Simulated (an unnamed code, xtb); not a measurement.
One start, two levels: AlH3(NMe3), start shape: square planar, trans H/H, H/N.

```xyz
17

Al     0.1016    -1.3567     1.2444
H      1.5962    -1.6279     0.8322
H      0.1848    -2.5165     2.3090
H     -1.3932    -1.0855     1.6567
C     -1.4124     0.4141    -0.3865
N     -0.0064     0.1483    -0.1370
C      0.6568    -0.2909    -1.3523
C      0.6490     1.3216     0.4125
H     -1.5532     1.2398    -1.0928
H     -1.8973     0.6564     0.5588
H     -1.8769    -0.4879    -0.7828
H      1.7051    -0.4892    -1.1319
H      0.5863     0.4577    -2.1488
H      0.1994    -1.2224    -1.6854
H      0.6481     2.1594    -0.2934
H      0.1359     1.6165     1.3274
H      1.6763     1.0634     0.6700
```
Charge 0, spin multiplicity 1.

With GFN2-xTB in xtb the first stationary point (minimum) lies 126.2 kJ/mol below the start; the intended bonds are there, in a shape that is four-coordinate with largest angles of 118° and 118°; point group C3v.

Question: What does B3LYP (VWN5)/def2-TZVP, restricted in the unnamed code give from the same start?

Answer: The same connectivity: the first stationary point (minimum) lies 213.2 kJ/mol below the start; the intended bonds are there, in a shape that is four-coordinate with largest angles of 117° and 117°; point group C3v.
Bonds (Å): Al1–H2 1.600, Al1–H3 1.600, Al1–H4 1.600, Al1–N6 2.082, C5–N6 1.480, C5–H9 1.095, C5–H10 1.089, C5–H11 1.089, N6–C7 1.480, N6–C8 1.480, C7–H12 1.089, C7–H13 1.095, C7–H14 1.089, C8–H15 1.095 (the first ones only); angles (°): H2–Al1–H3 117.0, H2–Al1–H4 117.0, H2–Al1–N6 100.1, H3–Al1–H4 117.0, H3–Al1–N6 100.1, H4–Al1–N6 100.1, N6–C5–H9 110.6, N6–C5–H10 109.3, N6–C5–H11 109.3, H9–C5–H10 109.4, H9–C5–H11 109.4, H10–C5–H11 108.8, Al1–N6–C5 109.0, Al1–N6–C7 109.0 (the first ones only).  Bonds are judged by distance (1.2 times the sum of covalent radii, 1.32 for bridging hydrogen, 1.5 where pieces are held stiffly; atoms across a flat four-ring of two O, N, S or halogen bridges, and doubly bridged s-block atoms, are not joined).
